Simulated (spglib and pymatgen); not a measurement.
**LaGe$_{2}$ in I4₁/amd**

Space group I4₁/amd, origin choice 1 (No. 141); a = 4.3210 Å, b = 4.3210 Å, c = 15.6811 Å, α = 90.00°, β = 90.00°, γ = 90.00°

| atom | site | symmetry | x | y | z |
|---|---|---|---|---|---|
| La | 4b | -4m2 | 0.0000 | 0.0000 | 0.5000 |
| Ge | 8e | 2mm. | 0.0000 | 0.0000 | 0.0821 |

Q: Do the factor-group analysis of the Γ-point phonons.

A: Point group 4/mmm, 6 atoms in the primitive cell, 18 modes. Γ = A1g + 2B1g + 3Eg + 2A2u + B2u + 3Eu. Acoustic: A2u + Eu. IR active: A2u + 2Eu. Raman active: A1g + 2B1g + 3Eg. Silent: B2u. (Labels as in phonopy's character tables, standard setting.)

Coordinates from mp-19761 of the Materials Project (computed, not measured). By spglib and pymatgen, symprec 0.01 Å.
